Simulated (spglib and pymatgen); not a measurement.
K2RbPdF5 structure problem

A powder of K₂RbPdF₅ is tetragonal.

Simulated powder pattern, Ag Kα, λ = 0.560885 Å (kinematic, ideal powder, no thermal factors, no anomalous dispersion; the 18 strongest lines at most, above 1 %, up to 2θ = 30°):

```tsv
2θ (°)	I/Imax (%)
5.06	27
8.75	35
10.11	100
10.12	25
11.02	15
12.39	36
13.39	21
13.39	30
14.10	21
16.02	34
17.57	24
18.28	14
19.64	18
20.30	35
22.14	21
23.30	10
28.39	17
28.41	10
```

### Question
What lattice and cell parameters give these lines?

### Answer
Centring P, a = b = 7.3530 Å, c = 6.3587 Å, α = β = γ = 90.00°. Lines: 5.06° (001), 8.75° (200), 10.11° (201), 10.12° (002), 11.02° (211), 12.39° (220), 13.39° (221), 13.39° (202), 14.10° (212), 16.02° (222), 17.57° (203), 18.28° (401), 19.64° (420), 20.30° (402)+(421), 22.14° (422), 23.30° (403), 28.39° (621)+(602), 28.41° (424). The structure behind the pattern has space group P4/mbm (No. 127); the lines alone need not fix it.

Coordinates from mp-14334 of the Materials Project (computed, not measured). By spglib and pymatgen, symprec 0.01 Å.
